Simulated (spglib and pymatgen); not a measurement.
**Eu₂ReO₅ structure problem**

An unreduced description of a crystal follows.

```
Eu2ReO5
1.0
    8.77963    -8.77963     5.98028
    8.77963     0.00000     0.00000
    8.77963     0.00000     5.98028
Eu O Re
8 20 4
Direct
  0.77144   0.95371   0.34704
  0.26482   0.74013   0.85366
  0.98502   0.44709   0.13346
  0.48502   0.44381   0.13674
  0.97840   0.23023   0.64336
  0.76482   0.73685   0.85694
  0.47840   0.23351   0.64008
  0.27144   0.95043   0.35032
  0.93187   0.03724   0.33140
  0.03596   0.62700   0.74207
  0.43187   0.32354   0.04510
  0.31786   0.52302   0.46017
  0.43198   0.66092   0.53023
  0.81786   0.83884   0.14435
  0.53596   0.94282   0.42625
  0.12492   0.34197   0.24520
  0.93198   0.34510   0.84605
  0.81797   0.14670   0.65900
  0.53650   0.04207   0.94047
  0.21388   0.24112   0.56415
  0.71334   0.42817   0.76363
  0.71388   0.55694   0.24833
  0.62492   0.34197   0.24520
  0.62492   0.84197   0.74520
  0.03650   0.75577   0.22677
  0.31797   0.86040   0.94530
  0.12492   0.84197   0.74520
  0.21334   0.14187   0.04993
  0.62492   0.29424   0.79293
  0.12492   0.88970   0.19747
  0.12492   0.48744   0.59973
  0.62492   0.69650   0.39067
```

Find the space group, the conventional cell and the occupied Wyckoff positions.

Tetragonal, point group 4/m, Pearson symbol tP32; the primitive cell holds 32 atoms. Sites, in one of the equivalent choices of origin:

Space group P4/n, origin choice 1 (No. 85); a = b = 8.7796 Å, c = 5.9803 Å, α = β = γ = 90.00°

```
atom  site  symmetry       x       y       z
----  ----  --------  ------  ------  ------
Eu      8g         1  0.3601  0.3535  0.2484
Re      2c       4..  0.5000  0.0000  0.4523
Re      2c       4..  0.0000  0.5000  0.1455
O       2b      -4..  0.5000  0.5000  0.5000
O       2a      -4..  0.0000  0.0000  0.0000
O       8g         1  0.0890  0.3071  0.0921
O       8g         1  0.3070  0.0884  0.3931
```

Coordinates from mp-20209 of the Materials Project (computed, not measured). By spglib and pymatgen, symprec 0.01 Å.
